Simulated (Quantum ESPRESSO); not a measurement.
# Electric field gradients in Rb₂AlTlBr₆

```xyz
10
Lattice="0.0000 5.7032 5.7032 5.7032 0.0000 5.7032 5.7032 5.7032 0.0000" Properties=species:S:1:pos:R:3 pbc="T T T"
Rb     8.5548     8.5548     8.5548
Rb     2.8516     2.8516     2.8516
Al     0.0000     0.0000     0.0000
Tl     5.7032     5.7032     5.7032
Br     2.5303     5.7032     5.7032
Br     8.8761     5.7032     5.7032
Br     5.7032     2.5303     5.7032
Br     5.7032     8.8761     5.7032
Br     5.7032     5.7032     2.5303
Br     5.7032     5.7032     8.8761
```
The geometry is a computed Materials Project entry, not a measured one. It is Rb2AlTlBr6 in Fm-3m; whether this form has been observed was not checked. Stability against distortions was not tested.

Principal values are ordered |Vxx| ≤ |Vyy| ≤ |Vzz|, η = (Vxx − Vyy)/Vzz, and C_Q = eQVzz/h is given by its size. Cores are frozen. Against all-electron runs on small test molecules, this scheme's |Vzz| missed by −5 % on Br.

Quadrupole moments taken as inputs (sizes, barn, from the tables of PySCF and pymatgen): ⁸⁵Rb 0.276, ²⁷Al 0.1466, ⁷⁹Br 0.313.

Task: What do the calculations give at each independent site (field gradients by a PBE PAW density (pw.x of a modified build of Quantum ESPRESSO, JTH datasets) with the all-electron reconstruction of Petrilli and co-workers, 20 Ha, k-mesh 4×4×4 through Γ)?

Result: 
```
site                          site symmetry  Vzz (10²¹ V/m²)   η_Q  ∣C_Q∣ (MHz)
----------------------------  -------------  ---------------  ----  -----------
Rb (atoms 1, 2)                        -43m                0     –     0 (⁸⁵Rb)
Al (atom 3)                            m-3m                0     –     0 (²⁷Al)
Tl (atom 4)                            m-3m                0     –            –
Br (atoms 5, 6, 7, 8, 9, 10)            4mm            26.61  0.00   201 (⁷⁹Br)
```
